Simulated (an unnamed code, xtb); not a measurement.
Bond length: GFN2-xTB against PBE0 for 8 species with C–H bonds (Å; each level at its own relaxed geometries; xtb for GFN2-xTB; the unnamed code for the rest; where no basis is named, def2-TZVP; DFT functionals carry a dispersion term only where D3 is named).

| species | quantity | GFN2-xTB |
|---|---|---|
| GeH3(iBu), singlet | mean C–H bond | 1.091 |
| C2H7ClSi (SMILES CC[SiH2]Cl), singlet | mean C–H bond | 1.090 |
| Al2(mu-OMe)2H4, singlet | mean C–H bond | 1.091 |
| Ge(Me)3Cl (SMILES [CH3][Ge]([CH3])([CH3])[Cl]), singlet | mean C–H bond | 1.086 |
| Si(Me)Cl3 (SMILES C[Si](Cl)(Cl)Cl), singlet | mean C–H bond | 1.086 |
| CH6F2Si2 (SMILES F[SiH](F)C[SiH3]), singlet | mean C–H bond | 1.090 |
| SiF2(CH3)2, singlet | mean C–H bond | 1.086 |
| CH4F2Si (SMILES C[SiH](F)F), singlet | mean C–H bond | 1.087 |

Q: Predict the sign and size of the difference between GFN2-xTB and PBE0 for these rows.

A: Over these rows GFN2-xTB lies above PBE0 in 0 and below it in 8. Mean signed difference -0.005 Å (median -0.005), mean absolute 0.005 Å. Range: -0.006 (CH6F2Si2 (SMILES F[SiH](F)C[SiH3]), singlet) to -0.001 (Al2(mu-OMe)2H4, singlet); nearest: Al2(mu-OMe)2H4, singlet.

| species | quantity | GFN2-xTB | PBE | PBE0 | GFN2-xTB − PBE0 |
|---|---|---|---|---|---|
| CH6F2Si2 (SMILES F[SiH](F)C[SiH3]), singlet | mean C–H bond | 1.090 | 1.103 | 1.096 | -0.006 |
| SiF2(CH3)2, singlet | mean C–H bond | 1.086 | 1.100 | 1.093 | -0.006 |
| CH4F2Si (SMILES C[SiH](F)F), singlet | mean C–H bond | 1.087 | 1.100 | 1.093 | -0.006 |
| Ge(Me)3Cl (SMILES [CH3][Ge]([CH3])([CH3])[Cl]), singlet | mean C–H bond | 1.086 | 1.098 | 1.091 | -0.005 |
| Si(Me)Cl3 (SMILES C[Si](Cl)(Cl)Cl), singlet | mean C–H bond | 1.086 | 1.099 | 1.092 | -0.005 |
| GeH3(iBu), singlet | mean C–H bond | 1.091 | 1.102 | 1.094 | -0.004 |
| C2H7ClSi (SMILES CC[SiH2]Cl), singlet | mean C–H bond | 1.090 | 1.101 | 1.094 | -0.004 |
| Al2(mu-OMe)2H4, singlet | mean C–H bond | 1.091 | 1.100 | 1.092 | -0.001 |

PBE0 is itself an approximate functional, so these are differences between two approximations. How the rows were picked: each rests on the lowest structure that PBE0 found for a species, here main-group singlets alone whose bonds of this kind lie within 0.06 Å of each other, and only if it has the bonds drawn (isomer and cluster sets apart). 27 such values of this class stand on points that pass the checks (modes over 15 cm⁻¹, clear bonding, no singlet with degenerate open orbitals and, where defined, T1 under 0.022 for singlets or 0.03 for open shells and <S²> within 0.1 of the pure value); species with a large T1 in CCSD(T) are not taken. For 21 of them GFN2-xTB reaches like points (same bonds, angles within 12°, torsions within 30°, angle sums at three-coordinate atoms within 8°) that pass too; the other 6 are left out, so the spread may be understated. These 8, one a species, are a random draw from those not tabulated elsewhere. Differences are taken before rounding.
